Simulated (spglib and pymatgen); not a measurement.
```xyz
12
Lattice="-3.3080 7.2868 3.1352 3.3080 -7.2868 3.1352 3.3080 7.2868 -3.1352" Properties=species:S:1:pos:R:3 pbc="T T T"
K      1.6013     9.8576     0.0000
K      1.7067    -2.5708     3.1352
K      1.6013     4.7160     3.1352
K      1.7067     2.5708     0.0000
Na     0.0000     7.2868     1.5676
Na     3.3080     0.0000     1.5676
Al     0.0000     0.0000     1.5676
Al     0.0000     0.0000     4.7029
P      1.9988     5.9647     0.0000
P      1.3092     1.3221     3.1352
P      5.3067     1.3221     0.0000
P     -1.9988     5.9647     3.1352
```

What is the symmetry of this crystal? Give space group, standard cell and sites.

Orthorhombic, point group mmm, Pearson symbol oI24; the primitive cell holds 12 atoms. Sites, in one of the equivalent choices of origin:

Space group Ibam (No. 72); a = 6.6160 Å, b = 14.5737 Å, c = 6.2705 Å, α = β = γ = 90.00°

```csv
atom,site,symmetry,x,y,z
K,8j,..m,0.2580,0.1764,0.0000
Na,4b,222,0.0000,0.5000,0.2500
Al,4a,222,0.0000,0.0000,0.2500
P,8j,..m,0.3021,0.4093,0.0000
```

Coordinates from mp-9068 of the Materials Project (computed, not measured). (spglib and pymatgen; tolerance 0.01 Å.)
